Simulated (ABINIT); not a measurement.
A self-consistent single point of I (P1, 4 atoms in the cell) with ABINIT.

Method of the run: PBE, PAW (JTH v2.0 PBE PAW) (plane waves; ABINIT 10.0.3).

The change in words: atoms moved at random. Reference geometry:
```xyz
4
Lattice="2.3950 -3.6350 0.0000 2.3950 3.6350 0.0000 0.0000 0.0000 9.7900" Properties=species:S:1:pos:R:3 pbc="T T T"
I      4.0523     0.0000     8.6446
I      3.1327     0.0000     3.7496
I      1.6573     0.0000     6.0404
I      0.7377     0.0000     1.1454
```

Reference input (self-consistent single point, DFT, PBE, plane waves, PAW (JTH v2.0 PBE PAW)): pseudos = [I.GGA_PBE-JTH.xml]; ecut = 20 Ha; pawecutdg = 40 Ha; occopt = 3; tsmear = 0.00073499 Ha; ngkpt = 3 3 2; nshiftk = 1; shiftk = 0 0 0; potentials = JTH v2.0 PBE PAW; nband = 19; kptopt = 1; nstep = 80. This run's input differs from it in these lines:

```diff
@@ -5,3 +5,3 @@
 rprim
-         0.5501859618   -0.8350421591    0.0000000000
+         0.5501859618   -0.8350421591   -0.0000000000
          0.5501859618    0.8350421591    0.0000000000
@@ -13,6 +13,6 @@
 xcart
-         7.6578127639    0.0000000000   16.3358697652
-         5.9198694416    0.0000000000    7.0856603851
-         3.1319186954    0.0000000000   11.4147583750
-         1.3939753731    0.0000000000    2.1645489949
+         7.6911957585    0.0587587473   16.2417211341
+         5.9130262897   -0.0085727048    7.1051783269
+         3.0701945521   -0.0177361568   11.5006558193
+         1.4291596736   -0.0324498857    2.1532637395
 ecut 20
```

The program printed (abridged):

```
--- !BeginCycle
solver: {iscf: 17, nstep: 80, nline: 4, wfoptalg: 10, }
tolerances: {toldfe: 1.00E-09, }
...

     iter   Etot(hartree)      deltaE(h)  residm     nres2
 ETOT  1  -46.603755565968    -4.660E+01 1.791E-02 2.465E+00
 ETOT  2  -46.653449826838    -4.969E-02 8.043E-04 3.056E-01
 ETOT  3  -46.652119966699     1.330E-03 1.158E-04 7.419E-03
 ETOT  4  -46.652136385700    -1.642E-05 9.411E-05 1.708E-03
 ETOT  5  -46.652148163642    -1.178E-05 5.650E-05 2.429E-04
   [... 2 lines left out ...]
 ETOT  8  -46.652150955011    -8.719E-08 2.725E-05 1.036E-06
 ETOT  9  -46.652150970530    -1.552E-08 1.668E-05 1.526E-07
 ETOT 10  -46.652150970881    -3.510E-10 1.288E-05 3.506E-08
 ETOT 11  -46.652150970762     1.188E-10 7.579E-06 9.898E-09
 At SCF step   11, etot is converged :
  for the second time, diff in etot=  1.188E-10 < toldfe=  1.000E-09

 Cartesian components of stress tensor (hartree/bohr^3)
  sigma(1 1)= -2.99874338E-06  sigma(3 2)=  4.52260917E-07
  sigma(2 2)= -5.41014538E-05  sigma(3 1)= -1.50413789E-06
  sigma(3 3)= -8.12417094E-06  sigma(2 1)=  8.40287434E-09

 ----iterations are completed or convergence reached----

 reduced coordinates (array xred) for    4 atoms
       0.845410999953      0.853964999956      0.877911000000
       0.653867999964      0.652619999960      0.384054999999
       0.340471999983      0.337889999986      0.621643000001
       0.160248999995      0.155524999993      0.116390000001
 cartesian forces (eV/Angstrom) at end:
    1     -0.15907296578654    -0.03093962888149    -0.25354684593436
   [... lines left out ...]
 Fermi (or HOMO) energy (hartree) =  -0.16228   Average Vxc (hartree)=  -0.29812
 Fermi (or HOMO) energy (eV) =  -4.41576   Average Vxc (eV)=  -8.11232
   [... lines left out ...]
'-kT*entropy'       : -1.43783643324479E-15
total_energy        : -4.66521399734234E+01
total_energy_eV     : -1.26946928870727E+03
...

-Cartesian components of stress tensor (GPa)         [Pressure=  6.3966E-01 GPa]
- sigma(1 1)= -8.82260615E-02  sigma(3 2)=  1.33059733E-02
- sigma(2 2)= -1.59171946E+00  sigma(3 1)= -4.42532570E-02
- sigma(3 3)= -2.39021321E-01  sigma(2 1)=  2.47221057E-04

 Calculation completed.
```

The run converged in 11 iterations. 

The starting cell has typed, rounded lattice constants, without a prior relaxation at this level. For this run, on top of that: atoms moved at random.

These are the values that this program gave, and no reference: the one-centre exchange-correlation terms come from a truncated expansion.
